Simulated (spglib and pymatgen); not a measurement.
Film: GdSi2Ni, Cmcm (No. 63), a = 4.0366 Å, b = 16.3328 Å, c = 3.9765 Å, α = β = γ = 90.00°.

Substrate: ZnO, P6₃mc (No. 186), a = b = 3.2373 Å, c = 5.2221 Å, α = β = 90.00°, γ = 120.00°; face (110).

Problem. Find a small coincidence cell for low-index faces of GdSi2Ni on ZnO (110), and its misfit.

Solution. One answer among several that fit: lattice matching after Zur and McGill, cells up to 250 Å², about 3 % in length and 1 % in angle, strain as put on the film; geometry alone, chemistry at the interface ignored.

```json
[
 {"film face": "(100)", "film meshes": "none", "substrate meshes": "–", "area (Å²)": "–", "side 1 (Å)": "–", "side 2 (Å)": "–", "angle (°)": "–", "strain 1 (%)": "–", "strain 2 (%)": "–"},
 {"film face": "(010)", "film meshes": "13", "substrate meshes": "7", "area (Å²)": "205.0", "side 1 (Å)": "12.37", "side 2 (Å)": "16.64", "angle (°)": "84.7", "strain 1 (%)": "-1.8", "strain 2 (%)": "+0.1"},
 {"film face": "(001)", "film meshes": "none", "substrate meshes": "–", "area (Å²)": "–", "side 1 (Å)": "–", "side 2 (Å)": "–", "angle (°)": "–", "strain 1 (%)": "–", "strain 2 (%)": "–"},
 {"film face": "(110)", "film meshes": "none", "substrate meshes": "–", "area (Å²)": "–", "side 1 (Å)": "–", "side 2 (Å)": "–", "angle (°)": "–", "strain 1 (%)": "–", "strain 2 (%)": "–"}
]
```

ZnO: The structure is the DFT-relaxed one (GGA, GGA+U or r2SCAN) of Materials Project entry mp-2133.

Structure: Materials Project mp-1079677, relaxed with DFT. (spglib and pymatgen; tolerance 0.01 Å.)
